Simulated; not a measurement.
Spectroscopic constants of SiF, multiplicity 2 (the spin of the measured ground state).

D_e counts from the fitted minimum to each atom's lowest state at the same level, without counterpoise.

Frozen-core correlation.

Programs: an electronic-structure code (Gaussian orbitals).

```
level                 bond energy D_e (eV)
--------------------  --------------------
SVWN5/def2-TZVPP                     7.202
PBE/def2-TZVPP                       6.296
BHLYP/def2-TZVPP                         ?
CAM-B3LYP/def2-TZVPP                 6.191
wB97X-V/def2-TZVPP                   6.167
wB97M-V/def2-TZVPP                   6.182
CCSD/def2-QZVPP                      5.913
CCSD(T)/def2-TZVPP                   5.883
CCSD(T)/def2-QZVPP                   6.057
```

Problem. What belongs in the gaps?

Solution. 
- BHLYP/def2-TZVPP, bond energy D_e (eV): 5.737

The program is a quantum-chemistry and plane-wave code.
